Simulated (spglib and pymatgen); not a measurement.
```cif
data_B12Ni4W12
_chemical_formula_sum 'Ni4 B12 W12'
_space_group_name_H-M_alt 'Cmcm'
_space_group_IT_number 63
_space_group_name_Hall '-C 2c 2'
_cell_length_a 3.19310
_cell_length_b 8.40715
_cell_length_c 10.73782
_cell_angle_alpha 90.000
_cell_angle_beta 90.000
_cell_angle_gamma 90.000
loop_
_atom_site_label
_atom_site_type_symbol
_atom_site_symmetry_multiplicity
_atom_site_Wyckoff_symbol
_atom_site_fract_x
_atom_site_fract_y
_atom_site_fract_z
_atom_site_occupancy
Ni1 Ni 4 b 0.00000 0.50000 0.00000 1
B1 B 8 f 0.00000 0.08802 0.10381 1
B2 B 4 c 0.00000 0.20887 0.25000 1
W1 W 8 f 0.00000 0.21189 0.60814 1
W2 W 4 c 0.00000 0.50205 0.25000 1
```

**Question.** List the strongest reflections for Cu Kα radiation (λ = 1.54184 Å).

**Answer.** Simulated powder pattern, Cu Kα, λ = 1.54184 Å (kinematic, ideal powder, no thermal factors, no anomalous dispersion; the 30 strongest lines at most, above 1 %, up to 2θ = 90°):

| 2θ (°) | d (Å) | I/Imax (%) | hkl |
|---|---|---|---|
| 22.72 | 3.914 | 11 | (021) |
| 26.94 | 3.310 | 30 | (022) |
| 29.93 | 2.985 | 16 | (110) |
| 31.10 | 2.876 | 61 | (111) |
| 32.87 | 2.725 | 13 | (023) |
| 34.37 | 2.609 | 20 | (112) |
| 39.30 | 2.292 | 73 | (113) |
| 39.84 | 2.262 | 100 | (024) |
| 42.94 | 2.106 | 70 | (130) |
| 43.04 | 2.102 | 29 | (040) |
| 43.80 | 2.067 | 16 | (131) |
| 43.89 | 2.063 | 11 | (041) |
| 45.44 | 1.996 | 55 | (114) |
| 50.26 | 1.815 | 27 | (133) |
| 50.35 | 1.812 | 14 | (043) |
| 51.03 | 1.790 | 11 | (006) |
| 57.75 | 1.597 | 24 | (200) |
| 68.81 | 1.364 | 18 | (117) |
| 68.84 | 1.364 | 11 | (136) |
| 70.11 | 1.342 | 8.6 | (008) |
| 72.43 | 1.305 | 7.7 | (063) |
| 72.45 | 1.304 | 36 | (224) |
| 72.66 | 1.301 | 36 | (154) |
| 74.66 | 1.271 | 12 | (240) |
| 76.88 | 1.240 | 8.3 | (137) |
| 80.11 | 1.198 | 7.3 | (243) |
| 80.64 | 1.191 | 6.2 | (206) |
| 85.85 | 1.132 | 14 | (138) |
| 85.92 | 1.131 | 6.1 | (048) |
| 86.60 | 1.124 | 16 | (170) |

The structure is the DFT-relaxed one (GGA, GGA+U or r2SCAN) of Materials Project entry mp-1104181. By spglib and pymatgen, symprec 0.01 Å.
